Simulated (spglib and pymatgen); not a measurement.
**CeP in Fm-3m**

Space group Fm-3m (No. 225); a = b = c = 5.925 Å, α = β = γ = 90.00°

```tsv
atom	site	symmetry	x	y	z
Ce	4a	m-3m	0.0000	0.0000	0.0000
P	4b	m-3m	0.5000	0.5000	0.5000
```

How many optical modes are there at Γ, of which symmetry, and which show in IR and Raman spectra?

Point group m-3m, 2 atoms in the primitive cell, 6 modes. Γ = 2T1u. Acoustic: T1u. IR active: T1u. Raman active: none. Silent: none. (Labels as in phonopy's character tables, standard setting.)

The structure is the DFT-relaxed one (GGA, GGA+U or r2SCAN) of Materials Project entry mp-2154. By spglib and pymatgen, symprec 0.01 Å.
